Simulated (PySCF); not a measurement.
Gas-phase reaction: TiCl₃OH + O + H₂ ⇌ TiCl₂(OH)₂ + HCl

Energies from PySCF, thermal terms from the rigid-rotor harmonic-oscillator model, ideal gas at 1 bar. † marks an energy on the PBE0/def2-TZVP geometry and frequencies; other levels use their own. MP2 freezes the core. Open shells (unrestricted): O (multiplicity 3); the rest are closed-shell singlets. Spin-orbit splitting is ignored; it lowers the true energy and changes the entropy of O. B3LYP is the form with VWN-RPA correlation. TiCl₃OH, TiCl₂(OH)₂: computed as isolated molecules; such fragments, hydroxides, amides, oligomers or adducts are transient or little studied in the gas. MP2 isn't extrapolated to the basis-set limit.

| level | ΔH°(298 K), kJ |
|---|---|
| B3LYP/def2-TZVP† | ? |
| BLYP/def2-TZVP† | -469 |
| HF/def2-TZVP† | -266 |
| MP2/def2-SVP† | ? |
| MP2/def2-TZVPP† | -484 |
| PBE/def2-SVP | -497 |
| PBE0/def2-QZVP† | ? |
| r2SCAN/def2-TZVP† | ? |

**Question.** Fill in the missing entries.

**Answer.** 
- B3LYP/def2-TZVP†, ΔH°(298 K), kJ: -459
- MP2/def2-SVP†, ΔH°(298 K), kJ: -459
- PBE0/def2-QZVP†, ΔH°(298 K), kJ: -472
- r2SCAN/def2-TZVP†, ΔH°(298 K), kJ: -463
